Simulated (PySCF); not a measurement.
Input for PySCF: R-B3LYP/6-31G* on C3H8O2 (SMILES COCCO).

```python
from pyscf import gto, scf, dft, mp
from pyscf.data.elements import chemcore

mol = gto.M(
    atom='''
    C    -1.67809983    0.48128115   -0.06931843
    O    -0.53305338    0.28406809   -0.87752451
    C     0.33601529   -0.74478489   -0.41840041
    C     1.22644280   -0.25849345    0.71206183
    O     1.96978282    0.88392018    0.32215166
    H    -2.26597956   -0.44113990    0.00918893
    H    -1.42353996    0.82020241    0.94074292
    H    -2.28114886    1.24735850   -0.55382784
    H     0.95195438   -1.01479696   -1.27759233
    H    -0.23965354   -1.62581943   -0.10556977
    H     0.62852687   -0.04546645    1.60803864
    H     1.94352579   -1.03909167    0.97406552
    H     1.36522718    1.45276244   -0.17189548
    ''',
    basis='6-31g*',
    cart=True,
    charge=0, spin=0, verbose=3, max_memory=1800)
mf = dft.RKS(mol, xc='b3lyp')
mf.conv_tol = 1e-8
mf.max_cycle = 100
mf.kernel()
if not mf.converged:
    mf = mf.newton().run(mf.mo_coeff, mf.mo_occ)
```

Output:

```
converged SCF energy = -269.548247702414
```

Self-consistency was reached.

Cost: very roughly 3.0 core-seconds.
